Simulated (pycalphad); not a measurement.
**Effect of Zn content in Mg-Zn-Cu**

Computed with pycalphad from the COST 507 light-alloy database (1999), at 1 atm. These are 1990s assessments: newer ones move some temperatures and phases. Phase fractions are per mole of atoms.

```tsv
alloy	liquidus (°C)	first solid	solidus (°C)	phases at 277 °C
Mg-9.843Zn-1.144Cu (wt.%)	614	hcp	392	hcp 0.95, LAVES_C36 0.03, MGZN 0.02
Mg-14.31Zn-1.11Cu (wt.%)	598	hcp	369	hcp 0.91, MGZN 0.09
Mg-18.52Zn-1.078Cu (wt.%)	581	hcp	359	hcp 0.87, MGZN 0.13
Mg-33.18Zn-0.9654Cu (wt.%)	505	hcp	346	hcp 0.72, MGZN 0.28
Mg-45.07Zn-0.8742Cu (wt.%)	414	hcp	344	hcp 0.56, MGZN 0.44
```

Database names, with the compositions (at.%) that they take in these runs: LAVES_C36: Zn 51-54 Mg 33 Cu 12-16; MGZN: Zn 46-51 Mg 48 Cu 1-6.
